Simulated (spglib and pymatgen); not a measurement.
An unreduced description of a crystal follows.

```xyz
32
Lattice="-8.1902 9.8455 0.9706 -16.4059 2.7658 3.4605 1.2525 -0.3797 3.0530" Properties=species:S:1:pos:R:3 pbc="T T T"
Ni    -8.8266     7.5214     3.6571
Ni   -14.0347     5.4828     5.5402
Ni    -3.1738     3.9409     2.6997
Ni    -8.3820     1.9023     4.5828
P    -10.8006     8.0633     2.7273
P    -10.4553     1.7347     3.6055
P     -4.5217     0.6883     2.8481
P    -21.0512    11.4383     3.7384
P     -9.9320     4.3871     1.9137
P    -13.9393     9.1152     2.3388
P    -14.6490     4.1694     3.8218
P     -1.2873     0.9920     1.5590
P     -8.0057     8.0687     1.5814
P     -7.6604     1.7401     2.4596
P    -17.1112     6.6521     3.3337
P    -17.7556     5.9171     5.3137
P    -17.1737     8.8114     3.6279
P     -4.4479     2.6829     1.2590
P    -14.0131     7.1205     3.9280
P     -8.5290     5.4163     3.2732
P    -22.0058    10.9765     5.8796
P    -11.8578     4.9407     2.7727
P     -6.6032     4.8627     2.4143
P    -20.2179     8.3998     4.8256
Ti    -4.7798     6.1138     3.6288
Ti    -5.6552     2.7817     3.5736
Ti   -11.5533     6.6420     4.6663
Ti   -14.9826     9.5608     4.6292
Ti   -18.1739     9.3884     5.9170
Ti   -12.4288     3.3099     4.6111
Ti   -15.4405     2.8011     5.7833
Ti   -10.4161     9.7084     4.5812
```

Q: Reduce this cell to its standard setting and name the space group.

A: Orthorhombic, point group mmm, Pearson symbol oP32; the primitive cell holds 32 atoms. Sites, in one of the equivalent choices of origin:

Space group Pnma (No. 62); a = 11.127 Å, b = 3.322 Å, c = 12.407 Å, α = β = γ = 90.00°

```
atom  site  symmetry       x       y       z
----  ----  --------  ------  ------  ------
Ti      4c       .m.  0.4037  0.2500  0.2659
Ti      4c       .m.  0.1562  0.2500  0.0990
Ni      4c       .m.  0.1552  0.2500  0.3293
P       4c       .m.  0.4336  0.2500  0.4647
P       4c       .m.  0.0739  0.7500  0.2313
P       4c       .m.  0.2173  0.2500  0.8869
P       4c       .m.  0.1757  0.2500  0.6255
P       4c       .m.  0.0623  0.2500  0.4822
```

The structure is the DFT-relaxed one (GGA, GGA+U or r2SCAN) of Materials Project entry mp-505081. Analysis: spglib and pymatgen, 0.01 Å.
